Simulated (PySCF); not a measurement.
Gas-phase reaction: 3 H₂S + 6 C₃H₄ (propyne) ⇌ 3 (CH₃)₂S + 2 C₆H₆

Method: PySCF energies plus ideal-gas RRHO corrections (1 bar). † marks an energy on the PBE0/def2-TZVP geometry and frequencies; other levels use their own. 6-31G* has spherical d functions here. All species are closed-shell singlets. B3LYP is the form with VWN-RPA correlation.

r2SCAN/def2-TZVP† gives ΔH°(298 K) = -1110 kJ.

Task: What do ωB97M-V/def2-TZVP†, M06-2X/def2-TZVP†, B3LYP/6-31G* give?

Result: ωB97M-V/def2-TZVP†: -1043 kJ; M06-2X/def2-TZVP†: -1021 kJ; B3LYP/6-31G*: -1121 kJ. For scale, ΔH°(298 K) is -1110 kJ at this level, -1043 kJ at ωB97M-V/def2-TZVP†, and runs from -1286 to -887 kJ over the 18 levels computed.
